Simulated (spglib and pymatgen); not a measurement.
An unreduced description of a crystal follows.

```
Nb3TeI7
1.0
    7.73181     0.00000   -14.42932
  -11.59772     6.69594     0.00000
   -3.86591     6.69594     0.00000
I Nb Te
14 6 2
Cartesian
 -0.72594   3.68451  -7.44813
 -6.53570   4.79429  -3.27690
 -2.66972   4.80675 -10.49156
 -2.64803   4.79423  -3.27690
 -0.72598   5.89477 -14.31100
  1.21780   4.80681 -10.49156
 -4.59193   5.91653  -0.23347
 -6.50601   7.02163  -7.09634
 -4.59185   8.13597 -10.49156
 -8.45780  10.40221  -7.09634
  5.09170   2.57941 -14.31100
 -0.72594   1.46507  -3.27690
 -2.67776   7.02163  -7.09634
 -2.67776   9.27535 -14.31100
 -6.92887   9.03122  -8.93911
 -6.92887   7.26576  -1.72445
 -4.59189   3.21800  -1.72445
 -0.72598   6.38304  -8.93911
 -9.98672   7.26576  -1.72445
  1.61100   2.33528  -8.93911
 -8.45779   8.14849  -3.79780
 -0.72598   8.14849 -11.01246
```

Problem. Determine the space group and list the independent atoms.

Solution. Hexagonal, point group 6mm, Pearson symbol hP22; the primitive cell holds 22 atoms. Sites, in one of the equivalent choices of origin:

Space group P6₃mc (No. 186); a = b = 7.7318 Å, c = 14.4293 Å, α = β = 90.00°, γ = 120.00°

```json
[
 {"atom": "Nb", "site": "6c", "symmetry": ".m.", "x": "0.2637", "y": "0.1318", "z": "0.2496"},
 {"atom": "Te", "site": "2a", "symmetry": "3m.", "x": "0.0000", "y": "0.0000", "z": "0.1059"},
 {"atom": "I", "site": "2b", "symmetry": "3m.", "x": "0.6667", "y": "0.3333", "z": "0.3529"},
 {"atom": "I", "site": "6c", "symmetry": ".m.", "x": "0.1683", "y": "0.3366", "z": "0.3773"},
 {"atom": "I", "site": "6c", "symmetry": ".m.", "x": "0.0019", "y": "0.5009", "z": "0.1420"}
]
```

The structure is the DFT-relaxed one (GGA, GGA+U or r2SCAN) of Materials Project entry mp-29689. Analysis: spglib and pymatgen, 0.01 Å.
